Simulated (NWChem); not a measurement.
Isomers of CH5NOSi2, each optimised at B3LYP/6-31G* with NWChem, gas phase unless a solvent is named. Flexible species stand in one conformer each, which need not be the lowest. Pople sets run with spherical d functions. Relative energies count from the lowest isomer at each level and are electronic, without zero-point energy, on those geometries.

A: [SiH3][SiH2]OC#N
B: O1C=N[Si@@H]1[SiH3]
C: N1[Si@H](O)[SiH2]C=1
D: O=C=N[SiH2][SiH3]

Question: Which isomer is lowest, and do the levels agree? Levels: B3LYP/6-31G*; PBE/def2-TZVP; B3LYP/def2-TZVP; BLYP/def2-TZVP; TPSSh/def2-TZVP; LDA (Slater exchange, VWN5)/def2-TZVP; M06-2X/def2-TZVP.

Answer: All put D lowest.
```tsv
quantity	A	B	C	D
relative energy, B3LYP/6-31G* (kcal/mol)	27.9	21.7	20.4	0.0
relative energy, PBE/def2-TZVP (kcal/mol)	29.5	19.0	13.4	0.0
relative energy, B3LYP/def2-TZVP (kcal/mol)	27.6	21.9	15.2	0.0
relative energy, BLYP/def2-TZVP (kcal/mol)	27.7	23.6	17.6	0.0
relative energy, TPSSh/def2-TZVP (kcal/mol)	28.5	19.6	15.7	0.0
relative energy, LDA (Slater exchange, VWN5)/def2-TZVP (kcal/mol)	31.3	15.0	9.2	0.0
relative energy, M06-2X/def2-TZVP (kcal/mol)	24.2	15.6	8.2	0.0
```
